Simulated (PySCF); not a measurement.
Gas-phase reaction: ZnCH3 + CH = Zn + C2H4

Method: PySCF energies (xtb for GFN2) plus ideal-gas RRHO corrections (1 bar). † marks an energy on the PBE0/def2-TZVP geometry and frequencies; other levels use their own. 6-31G* has spherical d functions here. Open shells (unrestricted): ZnCH3 (multiplicity 2), CH (multiplicity 2, electronic degeneracy 4); the rest are closed-shell singlets. GFN2 has no spin-polarisation term. Spin-orbit splitting is ignored; it lowers the true energy and changes the entropy of CH. B3LYP is the form with VWN-RPA correlation. Zn: all electrons, no relativistic terms. ZnCH3: computed as isolated molecules; such fragments, hydroxides, amides, oligomers or adducts are transient or little studied in the gas. The harmonic model lacks anharmonicity and excited electronic states, which grow with temperature; levels with a mode under 35 cm⁻¹ are left out. Warning, spin contamination: CH (B3LYP/def2-TZVP†, PBE/def2-SVP, PBE0/def2-QZVP†, PBE0/def2-SVP†).

ΔH° and ΔS° at 298 K: B3LYP/6-31G* -568 kJ, -56 J/K; B3LYP/def2-TZVP† -625 kJ, -57 J/K; GFN2-xTB -692 kJ, -63 J/K; PBE/def2-SVP -635 kJ, -58 J/K; PBE0/def2-QZVP† -615 kJ, -57 J/K; PBE0/def2-SVP† -621 kJ, -57 J/K.

Task: With the heat capacities included, give log10 K (1 bar) at 500, 600, 1000, 1800, 2500 K from B3LYP/6-31G*, B3LYP/def2-TZVP†, GFN2-xTB, PBE/def2-SVP, PBE0/def2-QZVP†, PBE0/def2-SVP†.

Result: 
```tsv
T (K)	B3LYP/6-31G*	B3LYP/def2-TZVP†	GFN2-xTB	PBE/def2-SVP	PBE0/def2-QZVP†	PBE0/def2-SVP†
500	56.4	62.2	68.9	63.2	61.2	61.8
600	46.4	51.3	56.8	52.1	50.4	50.9
1000	26.5	29.4	32.6	29.9	28.8	29.2
1800	13.2	14.8	16.4	15.1	14.5	14.7
2500	8.6	9.7	10.8	9.9	9.5	9.6
```
